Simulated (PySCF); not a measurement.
C2H6O2Si2, SMILES O1C=CO[SiH2][SiH2]1. Geometry optimised at PBE-D3(BJ)/def2-SVP. The structure was generated by enumeration, and PubChem lists no compound with its InChIKey, so it may never have been made.

All values below come from PySCF with PBE-D3(BJ)/def2-SVP.

Harmonic wavenumbers (cm⁻¹): 98, 99, 235, 294, 406, 434, 511, 550, 664, 688, 689, 696, 727, 742, 833, 836, 844, 902, 915, 1036, 1167, 1297, 1342, 1679, 2140, 2143, 2189, 2189, 3118, 3136. Rotational constants (GHz): 2.953, 2.740, 1.528; symmetry number 2.

Q: Work out the zero-point energy and the ideal-gas rigid-rotor harmonic-oscillator thermochemistry at 298.15 K and 1 atm.

A: ZPE = ½ Σ hcν = ½ × 32602 cm⁻¹ = 46.61 kcal/mol. H − E(el) = 51.77 kcal/mol. Entropy in cal/(mol K): translation 40.22, rotation 26.28, vibration 16.05, total 82.54. G − E(el) = 27.16 kcal/mol. Cp = 29.16 cal/(mol K). Modes under 150 cm⁻¹ make the vibrational entropy uncertain.
